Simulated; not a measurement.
**Deformation potentials of KBaLaWO6 (F-43m) by GW**

Wanted: gap changes of KBaLaWO6 (F-43m) under several strains (per length; ions relaxed at each).

Program: an electronic-structure code. Level of theory: a semilocal functional, HSE06 and G0W0, plane waves, PAW. Results are calculated unless marked as measured.

### 1. Starting point

It takes space group F-43m (No. 216, cubic). The conventional cell has a = 8.689 Å, b = 8.689 Å, c = 8.689 Å, α = 90.00°, β = 90.00°, γ = 90.00°. Nearest to K lie 12 O at 3.08 Å. Nearest to Ba lie 12 O at 3.08 Å. Nearest to La lie 6 O at 2.39 Å. Nearest to W lie 6 O at 1.96 Å. Nearest to O lie 1 W at 1.96 Å and 1 La at 2.39 Å and 2 K at 3.08 Å and 2 Ba at 3.08 Å. Farther neighbours and most contacts between anions are not listed.

The start is the Materials Project's (PBE, PBE+U or r2SCAN) relaxed structure. Spin-orbit coupling is left out unless a step names it.

### 2. Unstrained: relaxing the ions

A relaxation at this level of theory: leftover forces would pass straight into the levels.

This step: DFT, PBE, plane waves, PAW; PAW set soft_1.

Contents of input.yaml:

```yaml
crystal:
  lattice:
    - [0.0, 4.34454689, 4.34454689]
    - [4.34454689, 0.0, 4.34454689]
    - [4.34454689, 4.34454689, 0.0]
  atoms:
    - { symbol: K, position: [0.25, 0.25, 0.25] }
    - { symbol: Ba, position: [0.75, 0.75, 0.75] }
    - { symbol: La, position: [0.0, 0.0, 0.0] }
    - { symbol: W, position: [0.5, 0.5, 0.5] }
    - { symbol: O, position: [0.72548586, 0.27451414, 0.27451414] }
    - { symbol: O, position: [0.27451414, 0.72548586, 0.72548586] }
    - { symbol: O, position: [0.72548586, 0.72548586, 0.27451414] }
    - { symbol: O, position: [0.27451414, 0.27451414, 0.72548586] }
    - { symbol: O, position: [0.27451414, 0.72548586, 0.27451414] }
    - { symbol: O, position: [0.72548586, 0.27451414, 0.72548586] }
kpoints:
  mp_grid: { grid: [4, 4, 4] }
hamiltonian:
  xc: pbe
  pseudopotentials: { kind: paw, paw: { folder: soft_1 } }
scf:
  occupations: { method: fermi_dirac, width: 0.02 }
relax:
  f_tol: 0.01
```

On the command line:

```console
dft run input.yaml --threads 2 --pin off --max-ram 92160MiB --backend cuda --events-out ev --progress --plain --runs-dir out --devices 1 --max-vram 13GiB
```

Numbers of over 12 decimals in the logs are rounded to 6 here.

The program printed:

```text
GPUs: using 1 of 1 available (devices: 1).
Engine: dft, x86_64-unknown-linux-gnu
Pseudopotentials: kind: paw
Pseudopotential: K, paw, valence charge 9, recommended cutoff 420 eV (normal), soft_1/K.paw
Pseudopotential: Ba, paw, valence charge 10, recommended cutoff 420 eV (normal), soft_1/Ba.paw
Pseudopotential: La, paw, valence charge 11, recommended cutoff 420 eV (normal), soft_1/La.paw
Pseudopotential: W, paw, valence charge 14, recommended cutoff 420 eV (normal), soft_1/W.paw
Pseudopotential: O, paw, valence charge 6, recommended cutoff 420 eV (normal), soft_1/O.paw
Functional definition: PBE
  parameter kappa = 0.804
  parameter beta = 0.066725
  exchange = pbe_x(kappa = kappa, mu = beta*pi^2/3)
  correlation = pbe_c(beta = beta)
device memory: the entry about to start is reckoned to put 2.5 GiB on a device that reports 49.1 GiB free (of which the cap on the GPU budget leaves the run 13.0 GiB)
GPU FFT provider: cuFFT
GPU libraries: cuBLAS 13.8.2, cuFFT 12.4.0, cuSOLVER 12.3.4
Crystal: 10 atoms, lattice volume = 164.007 Å³
Basis set: ecut = 420 eV, 3143 PW (Γ), exchange–correlation on 90×90×90 points (8 copies of the dense FFT grid, shifted against one another)
Bands: 50, of which v1, the nominal top of the filled ones, is band 40 counted from 1 (39 counted from 0)
Symmetry: 24 space group operations
Space group: F-43m (ITA 216), of the structure as read, at distance tolerance 5.5e-5 Å
k-points: 8 of 64 (time reversal used)
Non-local potential: K, projectors of the file, l = 0: 3, l = 1: 2, l = 2: 2
Non-local potential: Ba, projectors of the file, l = 0: 3, l = 1: 2, l = 2: 2, l = 3: 2
Non-local potential: La, projectors of the file, l = 0: 3, l = 1: 2, l = 2: 2, l = 3: 3
Non-local potential: W, projectors of the file, l = 0: 3, l = 1: 2, l = 2: 2, l = 3: 1
Non-local potential: O, projectors of the file, l = 0: 2, l = 1: 2, l = 2: 1
PAW form: soft (Blöchl's): semilocal exchange-correlation on the pseudo side does not see the compensation charge
PAW one-centre angular grid: K, 110 points (default); XC on 64 Gauss nodes
PAW one-centre angular grid: Ba, 194 points (default); XC on 64 Gauss nodes
PAW one-centre angular grid: La, 590 points (default); XC on 64 Gauss nodes
PAW one-centre angular grid: W, 590 points (default); XC on 64 Gauss nodes
PAW one-centre angular grid: O, 110 points (default); XC on 64 Gauss nodes
Initial density: superposition of atomic densities (chi_scale 0.1, normalization cell, long waves kept (reshape's long-wave potential 0.02 eV rms))
Initial wavefunctions: pseudopotential atomic-orbital guess
GPU buffer pool allocated for 91125 grid points (all kernels)
GPU transforms: local potential and band sums: pruned to the plane-wave sphere, on 45×45×45
[...]
SCF iter   8: F=—  HF=-27540.160011 eV  |F-HF|=—  |Δ(HF+E_count)|=   5.14e-5  Δρ=4.72e-5  dr2=9.55e-6  ethr=5.63e-7  ⟨swp⟩=3.4  Hψ=761  notcnv=0  defer=23
SCF iter   9: F=-27540.160011 eV  HF=-27540.160012 eV  |F-HF|=4.68e-7  |Δ(HF+E_count)|=   6.21e-8  Δρ=1.27e-5  dr2=7.74e-7  ethr=3.12e-9  ⟨swp⟩=4.0  Hψ=1359  notcnv=0
SCF 1 converged in 9 iterations: F = -27540.160011 eV  dr2 = 7.74e-7
[...]
relax step   1: F+E_penalty+E_count = -27540.16001108 eV  Δ(F+E_penalty+E_count) = +0.000e0 eV  max|allowed force component| = 4.973e-1 eV/Å  Δτ_max = 0.0000 Å  (9 SCF iters, dr2 threshold 2.50e-6 eV, accepted)
[...]
relax step   2: F+E_penalty+E_count = -27540.17768750 eV  Δ(F+E_penalty+E_count) = -1.768e-2 eV  max|allowed force component| = 1.632e-1 eV/Å  Δτ_max = 0.0173 Å  (5 SCF iters, dr2 threshold 1.55e-5 eV, accepted)
[...]
relax step   4: F+E_penalty+E_count = -27540.17974461 eV  Δ(F+E_penalty+E_count) = -2.301e-7 eV  max|allowed force component| = 1.172e-3 eV/Å  Δτ_max = 0.0000 Å  (4 SCF iters, accepted)
SCF converged after 4 iterations
Free energy (F): -27540.179745 eV
Harris-Foulkes:  -27540.179745 eV  (|F-HF|=1.31e-10)
Internal energy: -27540.179745 eV  (E = F + TS)
E sigma→0 (E₀):  -27540.179745 eV
Fermi energy:    9.104265 eV
--- Per-component energies (eV) ---
  E_band       = -405.955313
  E_kinetic    = 2024.151989
  E_local      = -4663.568922  (includes V_loc(G=0)·N_el)
  E_nonlocal   = 480.897957
  E_hartree    = 1767.182209
  E_xc         = -1174.211749
  E_vxc        = -1218.166165  (∫ρ·V_xc dr)
  E_paw        = -20945.818482  (= ΣΔE_a)
  E_vpaw       = -563.638742  (= ΣTr[D̂ρ^β])
  E_aug_tail   = 0.004676  (compensation charges beyond the density's cutoff)
  E_ewald      = -5028.817423
  E_smearing   = -0.000000  (= −TS)
  E_closure    = 0.000000  (closes the sum)
  Σ components = -27540.179745   (vs F -27540.179745, Δ=0.00e0)
--- Forces (eV/Å), atoms counted from 1 ---
  atom   1  K      0.00000000    -0.00000000     0.00000000
  atom   2  Ba    -0.00000000     0.00000000     0.00000000
  atom   3  La     0.00000000     0.00000000    -0.00000000
  atom   4  W      0.00000000    -0.00000000     0.00000000
  atom   5  O     -0.00117231     0.00000000     0.00000000
  atom   6  O      0.00117231     0.00000000     0.00000000
  atom   7  O      0.00000000     0.00000000     0.00117231
  atom   8  O      0.00000000    -0.00000000    -0.00117231
  atom   9  O      0.00000000    -0.00117231    -0.00000000
  atom  10  O      0.00000000     0.00117231     0.00000000
  max |Σ_I F_I| component: 7.30e-18 eV/Å
--- Relaxed structure (4 steps of the walk, 4 accepted, 0 SCFs on fresh bases) ---
  F+E_penalty+E_count = -27540.17974461 eV   max|allowed force component| = 1.172e-3 eV/Å
  atoms:
    - { symbol: K, position: [0.25, 0.25, 0.25] }
    - { symbol: Ba, position: [0.75, 0.75, 0.75] }
    - { symbol: La, position: [0, 0, 0] }
    - { symbol: W, position: [0.5, 0.5, 0.5] }
    - { symbol: O, position: [0.723970, 0.276030, 0.276030] }
    - { symbol: O, position: [0.276030, 0.723970, 0.723970] }
    - { symbol: O, position: [0.723970, 0.723970, 0.276030] }
    - { symbol: O, position: [0.276030, 0.276030, 0.723970] }
    - { symbol: O, position: [0.276030, 0.723970, 0.276030] }
    - { symbol: O, position: [0.723970, 0.276030, 0.723970] }
```

The job ended after 9.1 s (1 × NVIDIA H100 80GB HBM3 (shared by 6 runs) with 2 threads of AMD EPYC 7R13 (Zen 3), shared host; peak memory 1 GiB).

Relaxation path:

```
step  energy less that of the first step (eV)  largest force component (eV/Å)
   1                                   0.0000                          0.4973
   2                                  -0.0177                          0.1632
   3                                  -0.0197                          0.0011
   4                                  -0.0197                          0.0012
```

The run keeps the 24 symmetry operations that it works with, so distortions that break them were not tested.

The atoms that moved most (Å):

```
atom      dx      dy      dz  length
  O6  -0.013   0.000   0.000   0.013
 O10   0.000  -0.013   0.000   0.013
  O7   0.000   0.000  -0.013   0.013
  O8   0.000   0.000   0.013   0.013
  O9   0.000   0.013   0.000   0.013
  O5   0.013   0.000   0.000   0.013
```

Final coordinates:

```cif
data_structure
_symmetry_space_group_name_H-M 'P 1'
_symmetry_Int_Tables_number 1
_cell_length_a 6.1441
_cell_length_b 6.1441
_cell_length_c 6.1441
_cell_angle_alpha 60.000
_cell_angle_beta 60.000
_cell_angle_gamma 60.000
_cell_volume 164.01
loop_
_atom_site_label
_atom_site_type_symbol
_atom_site_fract_x
_atom_site_fract_y
_atom_site_fract_z
_atom_site_occupancy
K1 K 0.25000 0.25000 0.25000 1
Ba2 Ba 0.75000 0.75000 0.75000 1
La3 La 0.00000 0.00000 0.00000 1
W4 W 0.50000 0.50000 0.50000 1
O5 O 0.72397 0.27603 0.27603 1
O6 O 0.27603 0.72397 0.72397 1
O7 O 0.72397 0.72397 0.27603 1
O8 O 0.27603 0.27603 0.72397 1
O9 O 0.27603 0.72397 0.27603 1
O10 O 0.72397 0.27603 0.72397 1
```

### 3. Unstrained: PBE

Contents of input.yaml:

```yaml
crystal:
  lattice:
    - [0.0, 4.34454689, 4.34454689]
    - [4.34454689, 0.0, 4.34454689]
    - [4.34454689, 4.34454689, 0.0]
  atoms:
    - { symbol: K, position: [0.25, 0.25, 0.25] }
    - { symbol: Ba, position: [0.75, 0.75, 0.75] }
    - { symbol: La, position: [0.0, 0.0, 0.0] }
    - { symbol: W, position: [0.5, 0.5, 0.5] }
    - { symbol: O, position: [0.7239702255, 0.2760297745, 0.2760297745] }
    - { symbol: O, position: [0.2760297745, 0.7239702255, 0.7239702255] }
    - { symbol: O, position: [0.7239702255, 0.7239702255, 0.2760297745] }
    - { symbol: O, position: [0.2760297745, 0.2760297745, 0.7239702255] }
    - { symbol: O, position: [0.2760297745, 0.7239702255, 0.2760297745] }
    - { symbol: O, position: [0.7239702255, 0.2760297745, 0.7239702255] }
kpoints:
  mp_grid: { grid: [6, 6, 6] }
  band_path:
    path:
      - [0.0, 0.0, 0.0]
      - [-0.5, -0.5, 0.0]
      - [-0.375, -0.375, 0.25]
      - [-0.375, 0.0, 0.375]
      - [0.0, 0.0, 0.5]
      - [-0.5, -0.25, 0.25]
    npoints: 1
hamiltonian:
  xc: pbe
  pseudopotentials: { kind: paw, paw: { folder: soft_1 } }
scf:
  occupations: { method: fermi_dirac, width: 0.02 }
  n_extra_bands: 7
output:
  eigenvalues: true
  forces: true
  stress: true
```

The program printed:

```text
[...]
GPUs: using 1 of 1 available (devices: 1).
[...]
GPU FFT provider: cuFFT
GPU libraries: cuBLAS 13.8.2, cuFFT 12.4.0, cuSOLVER 12.3.4
Crystal: 10 atoms, lattice volume = 164.007 Å³
Basis set: ecut = 420 eV, 3143 PW (Γ), exchange–correlation on 90×90×90 points (8 copies of the dense FFT grid, shifted against one another)
Bands: 47, of which v1, the nominal top of the filled ones, is band 40 counted from 1 (39 counted from 0)
Symmetry: 24 space group operations
[...]
k-points: 16 of 216 (time reversal used)
[...]
GPU buffer pool allocated for 91125 grid points (all kernels)
[...]
SCF iter   1: F=—  HF=-27549.579831 eV  |F-HF|=—  |Δ(HF+E_count)|=         —  Δρ=9.88e-2  dr2=5.20e1  ethr=3.10e-3  ⟨swp⟩=8.8  Hψ=2902  notcnv=0
[...]
SCF iter  10: F=-27540.180032 eV  HF=-27540.180032 eV  |F-HF|=3.58e-8  |Δ(HF+E_count)|=   3.55e-7  Δρ=4.68e-6  dr2=9.48e-8  ethr=1.25e-10  ⟨swp⟩=17.8  Hψ=5189  notcnv=0
SCF 1 converged in 10 iterations: F = -27540.180032 eV  dr2 = 9.48e-8
[...]
NSCF: frozen V_eff on 6 k-points
SCF converged after 10 iterations
Free energy (F): -27540.180032 eV
[...]
Internal energy: -27540.180032 eV  (E = F + TS)
E sigma→0 (E₀):  -27540.180032 eV
Fermi energy:    9.107030 eV
[...]
--- Forces (eV/Å), atoms counted from 1 ---
  atom   1  K      0.00000000    -0.00000000    -0.00000000
  atom   2  Ba    -0.00000000    -0.00000000     0.00000000
  atom   3  La     0.00000000     0.00000000     0.00000000
  atom   4  W      0.00000000    -0.00000000    -0.00000000
  atom   5  O     -0.00135675    -0.00000000     0.00000000
  atom   6  O      0.00135675     0.00000000     0.00000000
  atom   7  O     -0.00000000     0.00000000     0.00135675
  atom   8  O      0.00000000    -0.00000000    -0.00135675
  atom   9  O      0.00000000    -0.00135675    -0.00000000
  atom  10  O     -0.00000000     0.00135675    -0.00000000
  max |Σ_I F_I| component: 6.29e-18 eV/Å
--- Stress (GPa, compression-positive) ---
       -1.692132       0.000000      -0.000000
        0.000000      -1.692132       0.000000
       -0.000000       0.000000      -1.692132
  P = ⅓ Tr σ = -1.6921 GPa (-16.921 kbar)
--- Band table (eV; the first three rows and the last of 16) ---
  k-point 0: bands = [... 36 lower, 7.2640, 7.8262, 7.8262, 7.8262, 10.5292, 10.5292, 10.5292, 12.8183, ... 3 higher]
  k-point 1: bands = [... 36 lower, 7.0977, 7.7425, 7.7425, 7.7692, 10.6751, 10.7220, 10.7220, 12.8766, ... 3 higher]
  k-point 2: bands = [... 36 lower, 6.9778, 7.5675, 7.5675, 7.6342, 11.0281, 11.0844, 11.0844, 12.8467, ... 3 higher]
  k-point 15: bands = [... 36 lower, 7.0858, 7.2502, 7.3642, 7.6900, 10.7603, 11.4508, 11.7708, 12.8708, ... 3 higher]
```

The job ended after 10 s (1 × NVIDIA H100 80GB HBM3 (shared by 6 runs) with 2 threads; peak memory 1 GiB).

Numbers from this step:

| Quantity | Value |
| --- | --- |
| pressure | -1.692 GPa |
| gap | 2.542 eV |
| valence top at | Γ |
| conduction bottom at | X |
| least direct gap | 2.573 eV |

The gap is indirect, with the least direct gap 0.03 eV higher.

### 4. Unstrained: G0W0

Now the one-shot GW correction: screening in the RPA, then the self-energy of the levels asked for. This step takes PAW set soft_1 files.

This step: G0W0 on PBE, plane waves, PAW; PAW set soft_1.

input.yaml, the sections that differ from step 3:

```yaml
kpoints:
  mp_grid: { grid: [4, 4, 4] }
scf:
  occupations: { method: fixed }
gw:
  n_empty_bands: 616
  ecut_chi: 140
  qp_bands: [v3, c3]
  qp_kpoints: band_edges
  screening: { model: contour_deformation }
# crystal, hamiltonian: as in step 3
# output: removed
```

The program printed:

```text
GPUs: using 1 of 1 available (devices: 1).
[...]
GPU FFT provider: cuFFT
GPU libraries: cuBLAS 13.8.2, cuFFT 12.4.0, cuSOLVER 12.3.4
Crystal: 10 atoms, lattice volume = 164.007 Å³
Basis set: ecut = 420 eV, 3143 PW (Γ)
Bands: 50, of which v1, the nominal top of the filled ones, is band 40 counted from 1 (39 counted from 0)
Symmetry: 24 space group operations
[...]
k-points: 8 of 64 (time reversal used)
[...]
GPU buffer pool allocated for 91125 grid points (all kernels)
[...]
SCF iter   1: F=—  HF=-27549.579844 eV  |F-HF|=—  |Δ(HF+E_count)|=         —  Δρ=9.88e-2  dr2=5.20e1  ethr=3.10e-3  ⟨swp⟩=4.0  Hψ=1247  notcnv=0  defer=27
[...]
SCF iter  10: F=-27540.179789 eV  HF=-27540.179789 eV  |F-HF|=2.43e-8  |Δ(HF+E_count)|=   8.26e-8  Δρ=5.56e-6  dr2=7.84e-8  ethr=1.25e-10  ⟨swp⟩=13.4  Hψ=2041  notcnv=0
SCF 1 converged in 10 iterations: F = -27540.179789 eV  dr2 = 7.84e-8
[...]
G₀W₀ screening: q 1/8
[... further progress lines ...]
[...]
SCF converged after 10 iterations
Free energy (F): -27540.179789 eV
[...]
Internal energy: -27540.179789 eV  (E = F + TS)
E sigma→0 (E₀):  -27540.179789 eV
Fermi energy:    7.826309 eV
[...]
--- Band table (eV; the first three rows and the last of 8) ---
  k-point 0: bands = [... 36 lower, 7.2640, 7.8263, 7.8263, 7.8263, 10.5291, 10.5291, 10.5291, 12.8183, ... 6 higher]
  k-point 1: bands = [... 36 lower, 6.9735, 7.6563, 7.6563, 7.7064, 10.8411, 10.9053, 10.9053, 12.8585, ... 6 higher]
  k-point 2: bands = [... 36 lower, 7.0534, 7.4756, 7.4756, 7.5461, 11.2371, 11.2638, 11.2638, 12.8435, ... 6 higher]
  k-point 7: bands = [... 36 lower, 7.1491, 7.2134, 7.4881, 7.5932, 11.0919, 11.1427, 11.7698, 12.8848, ... 6 higher]
--- G₀W₀: contour deformation, 6 samples at zero and on the imaginary axis and 2 off it, 64 q-points, 616 empty bands' worth ---
  eigenvalues of the whole cell's RPA ε∞ on this k-mesh (on a slab, of 1 + 4πα/V) = 4.4004, 4.4004, 4.4004; static W/v taken at q = 0 is 0.227253
  bands read: the sum over 656 bands ends inside a degenerate multiplet in 1 slot, whose members it reads at an even weight; the widest, k=0: bands 656 to 658 (counted from 1) at 1/3 each
  gw.qp_kpoints: band_edges: 8 of 8 stored k-points solved, in 1 pass; an edge of the gap read off the rows below is read off those points alone
    ik  band        ε_KS         Σx   Σc(E_QP)       V_xc       Z   E_QP_lin       E_QP  E_QP is
     0    38      7.8263   -25.5019     4.5358   -20.4395  0.7209     7.2946     7.2998  root
     0    39      7.8263   -25.5019     4.5358   -20.4395  0.7209     7.2946     7.2998  root
     0    40      7.8263   -25.5019     4.5358   -20.4395  0.7209     7.2946     7.2998  root
     0    41     10.5291   -12.8501    -4.1686   -17.6945  0.7884    11.2103    11.2049  root
     0    42     10.5291   -12.8501    -4.1686   -17.6945  0.7884    11.2103    11.2049  root
     0    43     10.5291   -12.8501    -4.1686   -17.6945  0.7884    11.2103    11.2049  root
     1    38      7.6563   -25.1276     4.4956   -20.0836  0.7211     7.1022     7.1080  root
     1    39      7.6563   -25.1276     4.4956   -20.0836  0.7211     7.1022     7.1080  root
[...]
7    40      7.5932   -25.1973     4.4653   -20.1678  0.7235     7.0228     7.0291  root
     7    41     11.0919   -14.4327    -4.4867   -19.7985  0.7733    11.9819    11.9710  root
     7    42     11.1427   -14.7930    -4.4360   -20.1400  0.7703    12.0654    12.0536  root
     7    43     11.7698   -16.5013    -4.5358   -21.9721  0.7514    12.7197    12.7047  root
```

Elapsed: 30 s, on 1 × NVIDIA H100 80GB HBM3 (shared by 6 runs) with 2 threads; peak memory 2.2 GiB; 39 s of CPU time.

This step gave:

* bands summed: 656
* RPA ε∞ on this mesh (eigenvalues): 4.400, 4.400, 4.400
* plane waves in the screening matrix: 609
* q-points in the mesh: 64
* G0W0 gap on the mesh: 3.731 eV
* k of the valence top: 0, 0, 0
* k of the conduction bottom: 0, -0.5, -0.5
* starting gap on the mesh: 2.542 eV
* Z at the valence top: 0.7209
* Z at the conduction bottom: 0.7920
* least direct G0W0 gap on the computed points: 3.768 eV

The gap on the mesh goes from 2.54 eV to 3.73 eV, a correction of +1.19 eV. Between the two edge states, bare exchange in place of the xc potential would open the gap by 10.05 eV, and correlation takes back 8.86 eV.

[end of part 1 of 4]

[Paths, hosts, dates, memory and timing lines, banners, echoed tables and standing remarks are left out of the program output.]

[Logs are printed without paths, hosts, clocks, repeated set-up lines and the standing remarks that a program may print on its own settings, such as how far it seeks lower states.]

[Runs of the session that timed out or met a known fault of the program may be left out.]

[Cells called generated may have been cut or substituted from an entry of the Crystallography Open Database or the Materials Project.]

[Hosts, paths, dates, database ids (printed as entryN), source tags and the programs' standing remarks are cut or masked in the printed files.]
